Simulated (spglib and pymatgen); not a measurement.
Space group I4/mmm (No. 139); a = b = 5.768 Å, c = 19.486 Å, α = β = γ = 90.00°

| atom | site | symmetry | x | y | z |
|---|---|---|---|---|---|
| Cs | 4e | 4mm | 0.0000 | 0.0000 | 0.3686 |
| Pb | 2a | 4/mmm | 0.0000 | 0.0000 | 0.0000 |
| I | 4e | 4mm | 0.0000 | 0.0000 | 0.1663 |
| Cl | 4c | mmm. | 0.0000 | 0.5000 | 0.0000 |

Question: List all atoms of the conventional cell.

Answer: 14 atoms, in fractional coordinates:

| atom | x | y | z |
|---|---|---|---|
| Cs | 0.0000 | 0.0000 | 0.3686 |
| Cs | 0.0000 | 0.0000 | 0.6314 |
| Cs | 0.5000 | 0.5000 | 0.1314 |
| Cs | 0.5000 | 0.5000 | 0.8686 |
| Pb | 0.0000 | 0.0000 | 0.0000 |
| Pb | 0.5000 | 0.5000 | 0.5000 |
| I | 0.0000 | 0.0000 | 0.1663 |
| I | 0.0000 | 0.0000 | 0.8337 |
| I | 0.5000 | 0.5000 | 0.3337 |
| I | 0.5000 | 0.5000 | 0.6663 |
| Cl | 0.0000 | 0.5000 | 0.0000 |
| Cl | 0.0000 | 0.5000 | 0.5000 |
| Cl | 0.5000 | 0.0000 | 0.0000 |
| Cl | 0.5000 | 0.0000 | 0.5000 |

Structure: Materials Project mp-2647097, relaxed with DFT. Worked out with spglib and pymatgen to 0.01 Å.
